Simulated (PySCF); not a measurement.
Gas-phase reaction: AgI + AgBr ⇌ 2 Ag + IBr

Energies from PySCF (xtb for GFN2), thermal terms from the rigid-rotor harmonic-oscillator model, ideal gas at 1 bar. † marks an energy on the PBE0/def2-TZVP geometry and frequencies; other levels use their own. MP2 and CCSD(T) freeze the core. Open shells (unrestricted): Ag (multiplicity 2); the rest are closed-shell singlets. GFN2 has no spin-polarisation term. Ag, I: scalar-relativistic def2 core potential, no spin-orbit coupling. Br: all electrons, no relativistic terms. MP2 isn't extrapolated to the basis-set limit; its ΔH°(298 K) is 355.9 kJ in def2-SVP and 336.9 kJ in def2-TZVPP. CCSD(T) isn't extrapolated to the basis-set limit; its ΔH°(298 K) is 345.2 kJ in def2-SVP and 328.3 kJ in def2-TZVPP. The harmonic model lacks anharmonicity and excited electronic states, which grow with temperature; levels with a mode under 35 cm⁻¹ are left out.

ΔH° and ΔS° at 298 K: CCSD(T)/def2-SVP† 345 kJ, 83 J/K; GFN2-xTB 605 kJ, 84 J/K; MP2/def2-SVP† 356 kJ, 83 J/K; PBE/def2-SVP 315 kJ, 83 J/K; PBE/def2-TZVP† 303 kJ, 83 J/K; r2SCAN/def2-TZVP† 330 kJ, 83 J/K.

Q: With the heat capacities included, give log10 K (1 bar) at 600, 1000, 1600, 2000, 2500 K from CCSD(T)/def2-SVP†, GFN2-xTB, MP2/def2-SVP†, PBE/def2-SVP, PBE/def2-TZVP†, r2SCAN/def2-TZVP†.

A: 
```json
[
 {"T (K)": "600", "CCSD(T)/def2-SVP†": "-25.7", "GFN2-xTB": "-48.2", "MP2/def2-SVP†": "-26.6", "PBE/def2-SVP": "-23.0", "PBE/def2-TZVP†": "-22.0", "r2SCAN/def2-TZVP†": "-24.4"},
 {"T (K)": "1000", "CCSD(T)/def2-SVP†": "-13.6", "GFN2-xTB": "-27.1", "MP2/def2-SVP†": "-14.2", "PBE/def2-SVP": "-12.0", "PBE/def2-TZVP†": "-11.4", "r2SCAN/def2-TZVP†": "-12.8"},
 {"T (K)": "1600", "CCSD(T)/def2-SVP†": "-6.8", "GFN2-xTB": "-15.1", "MP2/def2-SVP†": "-7.1", "PBE/def2-SVP": "-5.7", "PBE/def2-TZVP†": "-5.4", "r2SCAN/def2-TZVP†": "-6.3"},
 {"T (K)": "2000", "CCSD(T)/def2-SVP†": "-4.5", "GFN2-xTB": "-11.2", "MP2/def2-SVP†": "-4.7", "PBE/def2-SVP": "-3.6", "PBE/def2-TZVP†": "-3.4", "r2SCAN/def2-TZVP†": "-4.1"},
 {"T (K)": "2500", "CCSD(T)/def2-SVP†": "-2.6", "GFN2-xTB": "-8.0", "MP2/def2-SVP†": "-2.8", "PBE/def2-SVP": "-1.9", "PBE/def2-TZVP†": "-1.7", "r2SCAN/def2-TZVP†": "-2.3"}
]
```
